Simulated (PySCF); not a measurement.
Gas-phase reaction: 2 ZrOCl2 + 2 H + Cl2 ⇌ 2 ZrCl3OH

Energies from PySCF, thermal terms from the rigid-rotor harmonic-oscillator model, ideal gas at 1 bar. † marks an energy on the PBE0/def2-TZVP geometry and frequencies. CCSD(T) freezes the core. Open shells (unrestricted): H (multiplicity 2); the rest are closed-shell singlets. Zr: scalar-relativistic def2 core potential, no spin-orbit coupling. ZrOCl2, ZrCl3OH: computed as isolated molecules; such fragments, hydroxides, amides, oligomers or adducts are transient or little studied in the gas. CCSD(T) isn't extrapolated to the basis-set limit; its ΔH°(298 K) is -1237.0 kJ in def2-SVP and -1214.7 kJ in def2-TZVPP. The harmonic model lacks anharmonicity and excited electronic states, which grow with temperature; levels with a mode under 35 cm⁻¹ are left out. Soft modes under 120 cm⁻¹ make the harmonic entropy rough for ZrOCl2, ZrCl3OH.

```csv
level,"ΔE electronic, kJ","ΔH°(298 K), kJ","ΔS°(298 K), J/K","ΔG°(600 K), kJ"
BLYP/def2-TZVP†,-1197,-1149,-367,-929
CCSD(T)/def2-TZVPP†,-1263,-1215,-367,-995
HF/def2-TZVP†,-1245,-1197,-367,-977
M06-2X/def2-TZVP†,-1283,-1235,-367,-1016
PBE0/def2-SVP†,-1295,-1247,-367,-1027
ωB97M-V/def2-TZVP†,-1275,-1227,-367,-1008
```
ΔH° is lowest at PBE0/def2-SVP† and highest at BLYP/def2-TZVP†. No reference value is set beside these.
